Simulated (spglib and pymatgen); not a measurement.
Space group Fm-3m (No. 225); a = 11.053 Å, b = 11.053 Å, c = 11.053 Å, α = 90.00°, β = 90.00°, γ = 90.00°

| atom | site | symmetry | x | y | z |
|---|---|---|---|---|---|
| Cs | 8c | -43m | 0.2500 | 0.2500 | 0.2500 |
| Ce | 4b | m-3m | 0.5000 | 0.5000 | 0.5000 |
| Ag | 4a | m-3m | 0.0000 | 0.0000 | 0.0000 |
| Cl | 24e | 4m.m | 0.0000 | 0.0000 | 0.2510 |

### Question
Decompose the zone-centre vibrations into irreducible representations and say which are IR or Raman active.

### Answer
Point group m-3m, 10 atoms in the primitive cell, 30 modes. Γ = A1g + Eg + T1g + 2T2g + 5T1u + T2u. Acoustic: T1u. IR active: 4T1u. Raman active: A1g + Eg + 2T2g. Silent: T1g + T2u. (Labels as in phonopy's character tables, standard setting.)

The structure is the DFT-relaxed one (GGA, GGA+U or r2SCAN) of Materials Project entry mp-1113570. Analysis: spglib and pymatgen, 0.01 Å.
